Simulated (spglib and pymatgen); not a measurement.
```yaml
crystal:
  lattice:
    - [3.04874, 1.76019, 11.93680]
    - [-3.04874, 1.76019, 11.93680]
    - [0.00000, -3.52038, 11.93680]
  atoms:
    - { symbol: Tb, position: [0.00000, 0.00000, 0.00000] }
    - { symbol: Tb, position: [0.86929, 0.86929, 0.86929] }
    - { symbol: Tb, position: [0.13071, 0.13071, 0.13071] }
    - { symbol: Tb, position: [0.59987, 0.59987, 0.59987] }
    - { symbol: Tb, position: [0.40013, 0.40013, 0.40013] }
    - { symbol: Al, position: [0.50000, 0.50000, 0.00000] }
    - { symbol: Al, position: [0.00000, 0.50000, 0.50000] }
    - { symbol: Al, position: [0.50000, 0.00000, 0.50000] }
    - { symbol: Al, position: [0.36321, 0.87277, 0.36321] }
    - { symbol: Al, position: [0.63679, 0.12723, 0.63679] }
    - { symbol: Al, position: [0.36321, 0.36321, 0.87277] }
    - { symbol: Al, position: [0.63679, 0.63679, 0.12723] }
    - { symbol: Al, position: [0.87277, 0.36321, 0.36321] }
    - { symbol: Al, position: [0.12723, 0.63679, 0.63679] }
    - { symbol: Al, position: [0.11908, 0.56350, 0.11908] }
    - { symbol: Al, position: [0.88092, 0.43650, 0.88092] }
    - { symbol: Al, position: [0.11908, 0.11908, 0.56350] }
    - { symbol: Al, position: [0.88092, 0.88092, 0.43650] }
    - { symbol: Al, position: [0.56350, 0.11908, 0.11908] }
    - { symbol: Al, position: [0.43650, 0.88092, 0.88092] }
```

Task: Give the reciprocal lattice vectors (with 2π) and the volume of the Brillouin zone.

Result: rows in 1/Å:
```
 1.0305   0.5949   0.1755
-1.0305   0.5949   0.1755
 0.0000  -1.1899   0.1755
```

Zone volume 0.6454 Å⁻³.

Task: How many irreducible k-points remain of a Γ-centred 9×9×9 mesh, with time reversal?

Result: 85 of 729.

Coordinates from mp-1189958 of the Materials Project (computed, not measured). Analysis: spglib and pymatgen, 0.01 Å.
